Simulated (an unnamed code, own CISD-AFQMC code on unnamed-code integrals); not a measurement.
HFSi, SMILES `F[SiH]` (excited triplet) (charge 0, multiplicity 3). This triplet is an excited state, 1.68 eV above the relaxed singlet at the level composite: frozen-core CCSD(T) with HF/cc-pV5Z and the correlation energy extrapolated as X^-3 from cc-pVQZ and cc-pV5Z, plus CCSDT(Q) minus CCSD(T) in cc-pVTZ // PBE0-D3(BJ)/def2-TZVP (unnamed code).

Z-matrix (Å, degrees):
```
Si
F 1 1.6061
H 1 1.4933 2 114.01
```
Charge 0, spin multiplicity 3.

Frozen-core energies in cc-pVTZ from the unnamed code at a geometry from PBE0-D3(BJ)/def2-TZVP; the HF reference has <S^2> = 2.01 and the T1 diagnostic is 0.019.

| level | energy (Ha) |
|---|---|
| HF | -388.97126 |
| MP2 | -389.30271 |
| CCSD | -389.31599 |

Problem. Estimate the energies of CCSD(T), CCSDT, phaseless AFQMC, CISD trial (own CISD-AFQMC code on the unnamed code integrals; ±0.27 mHa) and CCSDT(Q), and give each level's difference from CCSDT(Q).

Solution. 
| level | energy (Ha) | difference from CCSDT(Q) (mHa) |
|---|---|---|
| MP2 | -389.30271 | 24.74 |
| CCSD | -389.31599 | 11.46 |
| CCSD(T) | -389.32644 | 1.00 |
| CCSDT | -389.32707 | 0.38 |
| phaseless AFQMC, CISD trial (own CISD-AFQMC code on the unnamed code integrals; ±0.27 mHa) | -389.32731 | 0.13 |
| CCSDT(Q) | -389.32744 | 0.00 |
